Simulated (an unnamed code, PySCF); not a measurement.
Potential energy curve for SMILES CC, singlet. The C1–C5 bond (C1 also carries H, H, H; C5 carries H, H, H) is stretched with both fragments frozen at the PBE0/def2-TZVP optimised geometry.

Computed with: UKS-CAM-B3LYP = unrestricted CAM-B3LYP/cc-pVTZ (unnamed code); CASSCF(2,2)/cc-pVTZ (unnamed code); UKS-LDA (SVWN5)/6-31G* = unrestricted LDA (SVWN5)/6-31G*, spherical d in PySCF 2.14.0.

Energies are in kJ/mol, each relative to the lowest point of its own curve near equilibrium.

```json
[
 {"R / Å": "1.20", "UKS-CAM-B3LYP": "258.8", "CASSCF(2,2)": "294.7", "UKS-LDA (SVWN5)/6-31G*": "260.7"},
 {"R / Å": "1.31", "UKS-CAM-B3LYP": "90.0", "CASSCF(2,2)": "110.0", "UKS-LDA (SVWN5)/6-31G*": "88.9"},
 {"R / Å": "1.35", "UKS-CAM-B3LYP": "54.8", "CASSCF(2,2)": "70.2", "UKS-LDA (SVWN5)/6-31G*": "53.5"},
 {"R / Å": "1.41", "UKS-CAM-B3LYP": "20.6", "CASSCF(2,2)": "…", "UKS-LDA (SVWN5)/6-31G*": "19.5"},
 {"R / Å": "1.46", "UKS-CAM-B3LYP": "5.7", "CASSCF(2,2)": "11.0", "UKS-LDA (SVWN5)/6-31G*": "5.0"},
 {"R / Å": "1.52", "UKS-CAM-B3LYP": "0.0", "CASSCF(2,2)": "0.9", "UKS-LDA (SVWN5)/6-31G*": "0.0"},
 {"R / Å": "1.55", "UKS-CAM-B3LYP": "1.1", "CASSCF(2,2)": "0.0", "UKS-LDA (SVWN5)/6-31G*": "1.6"},
 {"R / Å": "1.58", "UKS-CAM-B3LYP": "4.5", "CASSCF(2,2)": "1.4", "UKS-LDA (SVWN5)/6-31G*": "5.3"},
 {"R / Å": "1.65", "UKS-CAM-B3LYP": "18.9", "CASSCF(2,2)": "11.7", "UKS-LDA (SVWN5)/6-31G*": "20.7"},
 {"R / Å": "1.74", "UKS-CAM-B3LYP": "47.3", "CASSCF(2,2)": "…", "UKS-LDA (SVWN5)/6-31G*": "50.4"},
 {"R / Å": "1.88", "UKS-CAM-B3LYP": "103.6", "CASSCF(2,2)": "84.0", "UKS-LDA (SVWN5)/6-31G*": "108.5"},
 {"R / Å": "2.06", "UKS-CAM-B3LYP": "183.7", "CASSCF(2,2)": "153.0", "UKS-LDA (SVWN5)/6-31G*": "190.0"},
 {"R / Å": "2.29", "UKS-CAM-B3LYP": "283.2", "CASSCF(2,2)": "233.9", "UKS-LDA (SVWN5)/6-31G*": "289.3"},
 {"R / Å": "2.50", "UKS-CAM-B3LYP": "362.9", "CASSCF(2,2)": "292.8", "UKS-LDA (SVWN5)/6-31G*": "368.2"},
 {"R / Å": "2.74", "UKS-CAM-B3LYP": "417.1", "CASSCF(2,2)": "340.8", "UKS-LDA (SVWN5)/6-31G*": "442.4"},
 {"R / Å": "3.05", "UKS-CAM-B3LYP": "449.3", "CASSCF(2,2)": "377.2", "UKS-LDA (SVWN5)/6-31G*": "…"},
 {"R / Å": "3.37", "UKS-CAM-B3LYP": "…", "CASSCF(2,2)": "395.2", "UKS-LDA (SVWN5)/6-31G*": "546.8"},
 {"R / Å": "3.67", "UKS-CAM-B3LYP": "469.0", "CASSCF(2,2)": "402.5", "UKS-LDA (SVWN5)/6-31G*": "…"},
 {"R / Å": "4.09", "UKS-CAM-B3LYP": "472.2", "CASSCF(2,2)": "406.2", "UKS-LDA (SVWN5)/6-31G*": "571.1"},
 {"R / Å": "4.57", "UKS-CAM-B3LYP": "473.3", "CASSCF(2,2)": "407.2", "UKS-LDA (SVWN5)/6-31G*": "574.5"},
 {"R / Å": "5.39", "UKS-CAM-B3LYP": "…", "CASSCF(2,2)": "407.4", "UKS-LDA (SVWN5)/6-31G*": "575.2"}
]
```

Task: Complete the blanks.

Result: 
- 1.41, CASSCF(2,2): 30.2
- 1.74, CASSCF(2,2): 35.2
- 3.05, UKS-LDA (SVWN5)/6-31G*: 512.1
- 3.37, UKS-CAM-B3LYP: 463.3
- 3.67, UKS-LDA (SVWN5)/6-31G*: 562.0
- 5.39, UKS-CAM-B3LYP: 473.7

The unrestricted determinant behind UKS-CAM-B3LYP is spin-contaminated at 2.50 to 5.39 Å (<S²> up to 1.0, against 0.00 for a pure singlet). The unrestricted determinant behind UKS-LDA (SVWN5)/6-31G* is spin-contaminated at 3.05 to 5.39 Å (<S²> up to 1.0, against 0.00 for a pure singlet).
